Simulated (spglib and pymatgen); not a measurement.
```cif
data_Ag4Pr4Si8
_chemical_formula_sum 'Pr4 Si8 Ag4'
_space_group_name_H-M_alt 'Cmcm'
_space_group_IT_number 63
_space_group_name_Hall '-C 2c 2'
_cell_length_a 4.28247
_cell_length_b 17.47940
_cell_length_c 4.25746
_cell_angle_alpha 90.000
_cell_angle_beta 90.000
_cell_angle_gamma 90.000
loop_
_space_group_symop_operation_xyz
  'x, y, z'
  '-x, -y, -z'
  '-x, -y, z+1/2'
  'x, y, -z+1/2'
  'x, -y, -z'
  '-x, y, z'
  '-x, y, -z+1/2'
  'x, -y, z+1/2'
  'x+1/2, y+1/2, z'
  '-x+1/2, -y+1/2, -z'
  '-x+1/2, -y+1/2, z+1/2'
  'x+1/2, y+1/2, -z+1/2'
  'x+1/2, -y+1/2, -z'
  '-x+1/2, y+1/2, z'
  '-x+1/2, y+1/2, -z+1/2'
  'x+1/2, -y+1/2, z+1/2'
loop_
_atom_site_label
_atom_site_type_symbol
_atom_site_symmetry_multiplicity
_atom_site_Wyckoff_symbol
_atom_site_fract_x
_atom_site_fract_y
_atom_site_fract_z
_atom_site_occupancy
Pr1 Pr 4 c 0.00000 0.40237 0.25000 1
Si1 Si 4 c 0.00000 0.03194 0.25000 1
Si2 Si 4 c 0.00000 0.16508 0.25000 1
Ag1 Ag 4 c 0.00000 0.74797 0.25000 1
```

Which lines does a powder of this crystal give with Fe Kα radiation (λ = 1.93735 Å)?

Simulated powder pattern, Fe Kα, λ = 1.93735 Å (kinematic, ideal powder, no thermal factors, no anomalous dispersion; the 30 strongest lines at most, above 1 %, up to 2θ = 90°):

```json
[
 {"2θ (°)": "12.73", "d (Å)": "8.740", "I/Imax (%)": "16", "hkl": "(020)"},
 {"2θ (°)": "26.93", "d (Å)": "4.159", "I/Imax (%)": "11", "hkl": "(110)"},
 {"2θ (°)": "29.32", "d (Å)": "3.827", "I/Imax (%)": "15", "hkl": "(021)"},
 {"2θ (°)": "32.61", "d (Å)": "3.451", "I/Imax (%)": "1.9", "hkl": "(130)"},
 {"2θ (°)": "37.04", "d (Å)": "3.049", "I/Imax (%)": "9.9", "hkl": "(041)"},
 {"2θ (°)": "38.84", "d (Å)": "2.913", "I/Imax (%)": "17", "hkl": "(060)"},
 {"2θ (°)": "41.92", "d (Å)": "2.708", "I/Imax (%)": "19", "hkl": "(150)"},
 {"2θ (°)": "42.37", "d (Å)": "2.681", "I/Imax (%)": "100", "hkl": "(131)"},
 {"2θ (°)": "47.52", "d (Å)": "2.404", "I/Imax (%)": "5.8", "hkl": "(061)"},
 {"2θ (°)": "50.17", "d (Å)": "2.285", "I/Imax (%)": "9.4", "hkl": "(151)"},
 {"2θ (°)": "52.63", "d (Å)": "2.185", "I/Imax (%)": "3.0", "hkl": "(080)"},
 {"2θ (°)": "53.37", "d (Å)": "2.157", "I/Imax (%)": "2.8", "hkl": "(170)"},
 {"2θ (°)": "53.79", "d (Å)": "2.141", "I/Imax (%)": "17", "hkl": "(200)"},
 {"2θ (°)": "54.14", "d (Å)": "2.129", "I/Imax (%)": "17", "hkl": "(002)"},
 {"2θ (°)": "59.78", "d (Å)": "1.944", "I/Imax (%)": "8.6", "hkl": "(081)"},
 {"2θ (°)": "61.48", "d (Å)": "1.895", "I/Imax (%)": "2.7", "hkl": "(112)"},
 {"2θ (°)": "62.45", "d (Å)": "1.869", "I/Imax (%)": "4.1", "hkl": "(221)"},
 {"2θ (°)": "66.41", "d (Å)": "1.769", "I/Imax (%)": "4.3", "hkl": "(190)"},
 {"2θ (°)": "67.12", "d (Å)": "1.752", "I/Imax (%)": "3.7", "hkl": "(241)"},
 {"2θ (°)": "68.31", "d (Å)": "1.725", "I/Imax (%)": "6.7", "hkl": "(260)"},
 {"2θ (°)": "68.61", "d (Å)": "1.719", "I/Imax (%)": "6.7", "hkl": "(062)"},
 {"2θ (°)": "70.73", "d (Å)": "1.674", "I/Imax (%)": "8.5", "hkl": "(152)"},
 {"2θ (°)": "72.75", "d (Å)": "1.633", "I/Imax (%)": "9.5", "hkl": "(191)"},
 {"2θ (°)": "74.57", "d (Å)": "1.599", "I/Imax (%)": "3.2", "hkl": "(261)"},
 {"2θ (°)": "78.60", "d (Å)": "1.529", "I/Imax (%)": "1.9", "hkl": "(280)"},
 {"2θ (°)": "78.89", "d (Å)": "1.525", "I/Imax (%)": "1.9", "hkl": "(082)"},
 {"2θ (°)": "79.48", "d (Å)": "1.515", "I/Imax (%)": "1.9", "hkl": "(172)"},
 {"2θ (°)": "79.83", "d (Å)": "1.510", "I/Imax (%)": "11", "hkl": "(202)"},
 {"2θ (°)": "84.60", "d (Å)": "1.439", "I/Imax (%)": "6.9", "hkl": "(281)"},
 {"2θ (°)": "87.08", "d (Å)": "1.406", "I/Imax (%)": "5.7", "hkl": "(1 11 1)"}
]
```

The structure is the DFT-relaxed one (GGA, GGA+U or r2SCAN) of Materials Project entry mp-1025554. Worked out with spglib and pymatgen to 0.01 Å.
